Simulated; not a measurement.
System: Tl2PbBrF5 (vacancy-ordered double perovskite-derived) (I4mm).

```cif
data_structure
_symmetry_space_group_name_H-M 'P 1'
_symmetry_Int_Tables_number 1
_cell_length_a 6.5231
_cell_length_b 6.5231
_cell_length_c 6.5231
_cell_angle_alpha 115.437
_cell_angle_beta 115.437
_cell_angle_gamma 98.104
_cell_volume 207.55
loop_
_atom_site_label
_atom_site_type_symbol
_atom_site_fract_x
_atom_site_fract_y
_atom_site_fract_z
_atom_site_occupancy
Tl1 Tl 0.72477 0.22477 0.50000 1
Tl2 Tl 0.22477 0.72477 0.50000 1
Pb3 Pb 0.99877 0.99877 0.00000 1
F4 F 0.78103 0.78103 0.56828 1
F5 F 0.78103 0.21275 0.00000 1
F6 F 0.21275 0.78103 0.00000 1
F7 F 0.21275 0.21275 0.43172 1
Br8 Br 0.30838 0.30838 0.00000 1
F9 F 0.75575 0.75575 0.00000 1
```

The structure was relaxed with PBE-D3(BJ). In the band run's own cell and settings the largest force is 0.12 eV/Å. The runs that relaxed it are not among those shown. Spin-orbit coupling is left out unless a run names it.

Gaps computed with an electronic-structure code without a self-energy: PBE 2.08 eV.

Estimate the G0W0@PBE gap with 4×4×4 mesh, 1044 empty bands, screening to 170 eV, PAW set soft_1 files.

About 4.36 eV: on its mesh the run moves the gap from 2.08 eV by +2.28 eV. Bands and cutoff are finite, so the gap is not at the basis limit. The miss can reach some tenths of an eV and take either sign; the mesh is an error of its own. The many-body steps are scalar-relativistic: spin-orbit coupling is not in them.

Wall times in the study that this comes from, which may hold more runs than are used here (PBE, Tl2PbBrF5, 9 atoms, cutoff 420 eV), all on 1 × NVIDIA H100 80GB HBM3 (shared by up to 6 runs) with 2 threads of AMD EPYC 7R13 (Zen 3), shared host:

| run | k-mesh | empty bands | screening cutoff | frequencies | wall time |
| --- | --- | --- | --- | --- | --- |
| SCF and bands | 6×6×6 | – | – | – | 14 s |
| G0W0 | 4×4×4 | 1044 | 170 eV | contour deformation | 3.8 min |

[Paths, hosts, dates, memory and timing lines, banners, echoed tables and standing remarks are left out of the program output.]

[Logs are printed without paths, hosts, clocks, repeated set-up lines and the standing remarks that a program may print on its own settings, such as how far it seeks lower states.]

[Runs of the session that timed out or met a known fault of the program may be left out.]

[Cells called generated may have been cut or substituted from an entry of the Crystallography Open Database or the Materials Project.]

[Hosts, paths, dates, database ids (printed as entryN), source tags and the programs' standing remarks are cut or masked in the printed files.]
